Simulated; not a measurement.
Dissociation curve of NaH, singlet.

Computed with: RKS-PBE = restricted PBE/def2-TZVP; UKS-PBE = unrestricted PBE/def2-TZVP; RKS-PBE0 = unnamed code with restricted PBE0/def2-TZVP; FCI = full CI/def2-TZVP, frozen core run with an electronic-structure code.

Energies relative to the lowest point of each curve near equilibrium, in kJ/mol; the last columns give the error against full CI:

```json
[
 {"R / Å": "1.42", "RKS-PBE": "89.5", "UKS-PBE": "89.5", "RKS-PBE0": "90.8", "FCI": "100.8", "RKS-PBE − FCI": "-11.4", "UKS-PBE − FCI": "-11.4", "RKS-PBE0 − FCI": "-10.0"},
 {"R / Å": "1.52", "RKS-PBE": "49.2", "UKS-PBE": "49.2", "RKS-PBE0": "49.7", "FCI": "56.3", "RKS-PBE − FCI": "-7.1", "UKS-PBE − FCI": "-7.1", "RKS-PBE0 − FCI": "-6.6"},
 {"R / Å": "1.61", "RKS-PBE": "25.5", "UKS-PBE": "25.5", "RKS-PBE0": "25.5", "FCI": "29.8", "RKS-PBE − FCI": "-4.3", "UKS-PBE − FCI": "-4.3", "RKS-PBE0 − FCI": "-4.3"},
 {"R / Å": "1.68", "RKS-PBE": "13.4", "UKS-PBE": "13.4", "RKS-PBE0": "13.2", "FCI": "16.1", "RKS-PBE − FCI": "-2.8", "UKS-PBE − FCI": "-2.8", "RKS-PBE0 − FCI": "-2.9"},
 {"R / Å": "1.76", "RKS-PBE": "4.8", "UKS-PBE": "4.8", "RKS-PBE0": "4.6", "FCI": "6.2", "RKS-PBE − FCI": "-1.4", "UKS-PBE − FCI": "-1.4", "RKS-PBE0 − FCI": "-1.6"},
 {"R / Å": "1.84", "RKS-PBE": "0.7", "UKS-PBE": "0.7", "RKS-PBE0": "0.6", "FCI": "1.2", "RKS-PBE − FCI": "-0.5", "UKS-PBE − FCI": "-0.5", "RKS-PBE0 − FCI": "-0.6"},
 {"R / Å": "1.89", "RKS-PBE": "0.0", "UKS-PBE": "0.0", "RKS-PBE0": "0.0", "FCI": "0.0", "RKS-PBE − FCI": "0.0", "UKS-PBE − FCI": "0.0", "RKS-PBE0 − FCI": "0.0"},
 {"R / Å": "1.95", "RKS-PBE": "0.6", "UKS-PBE": "0.6", "RKS-PBE0": "0.8", "FCI": "0.2", "RKS-PBE − FCI": "0.4", "UKS-PBE − FCI": "0.4", "RKS-PBE0 − FCI": "0.6"},
 {"R / Å": "2.03", "RKS-PBE": "3.4", "UKS-PBE": "3.4", "RKS-PBE0": "3.9", "FCI": "2.6", "RKS-PBE − FCI": "0.9", "UKS-PBE − FCI": "0.9", "RKS-PBE0 − FCI": "1.4"},
 {"R / Å": "2.07", "RKS-PBE": "5.6", "UKS-PBE": "5.6", "RKS-PBE0": "6.3", "FCI": "4.5", "RKS-PBE − FCI": "1.0", "UKS-PBE − FCI": "1.0", "RKS-PBE0 − FCI": "1.7"},
 {"R / Å": "2.22", "RKS-PBE": "16.6", "UKS-PBE": "16.6", "RKS-PBE0": "18.2", "FCI": "15.2", "RKS-PBE − FCI": "1.5", "UKS-PBE − FCI": "1.5", "RKS-PBE0 − FCI": "3.0"},
 {"R / Å": "2.39", "RKS-PBE": "32.9", "UKS-PBE": "32.9", "RKS-PBE0": "35.7", "FCI": "31.1", "RKS-PBE − FCI": "1.8", "UKS-PBE − FCI": "1.8", "RKS-PBE0 − FCI": "4.5"},
 {"R / Å": "2.57", "RKS-PBE": "52.0", "UKS-PBE": "52.0", "RKS-PBE0": "56.4", "FCI": "50.0", "RKS-PBE − FCI": "2.0", "UKS-PBE − FCI": "2.0", "RKS-PBE0 − FCI": "6.4"},
 {"R / Å": "2.85", "RKS-PBE": "82.3", "UKS-PBE": "82.3", "RKS-PBE0": "89.5", "FCI": "79.6", "RKS-PBE − FCI": "2.7", "UKS-PBE − FCI": "2.7", "RKS-PBE0 − FCI": "9.9"},
 {"R / Å": "3.13", "RKS-PBE": "110.6", "UKS-PBE": "108.9", "RKS-PBE0": "121.0", "FCI": "106.3", "RKS-PBE − FCI": "4.3", "UKS-PBE − FCI": "2.7", "RKS-PBE0 − FCI": "14.7"},
 {"R / Å": "3.41", "RKS-PBE": "135.7", "UKS-PBE": "129.2", "RKS-PBE0": "149.6", "FCI": "128.1", "RKS-PBE − FCI": "7.6", "UKS-PBE − FCI": "1.1", "RKS-PBE0 − FCI": "21.5"},
 {"R / Å": "3.72", "RKS-PBE": "159.3", "UKS-PBE": "145.5", "RKS-PBE0": "177.2", "FCI": "145.6", "RKS-PBE − FCI": "13.7", "UKS-PBE − FCI": "-0.1", "RKS-PBE0 − FCI": "31.6"},
 {"R / Å": "4.22", "RKS-PBE": "189.0", "UKS-PBE": "162.5", "RKS-PBE0": "213.3", "FCI": "161.2", "RKS-PBE − FCI": "27.8", "UKS-PBE − FCI": "1.3", "RKS-PBE0 − FCI": "52.1"},
 {"R / Å": "4.69", "RKS-PBE": "209.2", "UKS-PBE": "171.6", "RKS-PBE0": "239.0", "FCI": "167.3", "RKS-PBE − FCI": "41.9", "UKS-PBE − FCI": "4.3", "RKS-PBE0 − FCI": "71.7"},
 {"R / Å": "5.17", "RKS-PBE": "223.8", "UKS-PBE": "176.7", "RKS-PBE0": "258.7", "FCI": "169.7", "RKS-PBE − FCI": "54.1", "UKS-PBE − FCI": "7.1", "RKS-PBE0 − FCI": "89.0"},
 {"R / Å": "5.69", "RKS-PBE": "234.9", "UKS-PBE": "177.2", "RKS-PBE0": "274.4", "FCI": "170.6", "RKS-PBE − FCI": "64.2", "UKS-PBE − FCI": "6.6", "RKS-PBE0 − FCI": "103.8"},
 {"R / Å": "6.56", "RKS-PBE": "245.9", "UKS-PBE": "177.4", "RKS-PBE0": "291.4", "FCI": "171.0", "RKS-PBE − FCI": "74.9", "UKS-PBE − FCI": "6.4", "RKS-PBE0 − FCI": "120.4"},
 {"R / Å": "7.61", "RKS-PBE": "252.4", "UKS-PBE": "177.4", "RKS-PBE0": "302.9", "FCI": "171.0", "RKS-PBE − FCI": "81.3", "UKS-PBE − FCI": "6.4", "RKS-PBE0 − FCI": "131.8"}
]
```

RKS-PBE is furthest from FCI at 7.61 (81.3 kJ/mol, above); its mean absolute error over the points is 17.7 kJ/mol.

UKS-PBE is furthest from FCI at 1.42 (-11.4 kJ/mol, below); its mean absolute error over the points is 3.2 kJ/mol.

RKS-PBE0 is furthest from FCI at 7.61 (131.8 kJ/mol, above); its mean absolute error over the points is 30.0 kJ/mol.

The restricted form behind RKS-PBE, RKS-PBE0 keeps the bonding electrons paired and can't separate into open-shell fragments. The unrestricted determinant behind UKS-PBE is spin-contaminated at 3.13 to 7.61 Å (<S²> up to 1.0, against 0.00 for a pure singlet).
